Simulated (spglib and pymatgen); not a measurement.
A powder of Ga$_{3}$Co is tetragonal.

Simulated powder pattern, Fe Kα, λ = 1.93735 Å (kinematic, ideal powder, no thermal factors, no anomalous dispersion; the 18 strongest lines at most, above 1 %, up to 2θ = 90°):

```tsv
2θ (°)	I/Imax (%)
25.18	24
31.15	14
41.03	19
44.10	39
51.69	23
52.63	11
55.20	100
55.87	4.2
59.20	7.0
59.42	56
60.75	4.5
64.95	5.3
74.60	16
79.76	3.4
83.35	4.5
88.26	12
88.86	4.7
89.00	8.9
```

Q: Assign Miller indices and find the cell.

A: Centring P, a = b = 6.181 Å, c = 6.394 Å, α = β = γ = 90.00°. Lines: 25.18° (101), 31.15° (111), 41.03° (210), 44.10° (112), 51.69° (202), 52.63° (220), 55.20° (212), 55.87° (221), 59.20° (301), 59.42° (310), 60.75° (113), 64.95° (222), 74.60° (004), 79.76° (322), 83.35° (330), 88.26° (402), 88.86° (214), 89.00° (420). The structure behind the pattern has space group P4₂/mnm (No. 136); the lines alone need not fix it.

The structure is the DFT-relaxed one (GGA, GGA+U or r2SCAN) of Materials Project entry mp-20559. Worked out with spglib and pymatgen to 0.01 Å.
